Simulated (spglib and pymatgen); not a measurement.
# DyIn₂Ni₉ in P4/mbm

Space group P4/mbm (No. 127); a = 8.234 Å, b = 8.234 Å, c = 4.813 Å, α = 90.00°, β = 90.00°, γ = 90.00°

```csv
atom,site,symmetry,x,y,z
Dy,2a,4/m..,0.0000,0.0000,0.0000
In,4g,m.2m,0.1259,0.3741,0.0000
Ni,8k,..m,0.3234,0.1766,0.2479
Ni,8j,m..,0.0644,0.2054,0.5000
Ni,2c,m.mm,0.0000,0.5000,0.5000
```

Question: Expand the sites to the full conventional cell.

Answer: 24 atoms, in fractional coordinates:

```tsv
atom	x	y	z
Dy	0.0000	0.0000	0.0000
Dy	0.5000	0.5000	0.0000
In	0.1259	0.3741	0.0000
In	0.3741	0.8741	0.0000
In	0.6259	0.1259	0.0000
In	0.8741	0.6259	0.0000
Ni	0.1766	0.6766	0.2479
Ni	0.1766	0.6766	0.7521
Ni	0.3234	0.1766	0.2479
Ni	0.3234	0.1766	0.7521
Ni	0.6766	0.8234	0.2479
Ni	0.6766	0.8234	0.7521
Ni	0.8234	0.3234	0.2479
Ni	0.8234	0.3234	0.7521
Ni	0.0644	0.2054	0.5000
Ni	0.2054	0.9356	0.5000
Ni	0.2946	0.4356	0.5000
Ni	0.4356	0.7054	0.5000
Ni	0.5644	0.2946	0.5000
Ni	0.7054	0.5644	0.5000
Ni	0.7946	0.0644	0.5000
Ni	0.9356	0.7946	0.5000
Ni	0.0000	0.5000	0.5000
Ni	0.5000	0.0000	0.5000
```

Structure: Materials Project mp-1191362, relaxed with DFT. Analysis: spglib and pymatgen, 0.01 Å.
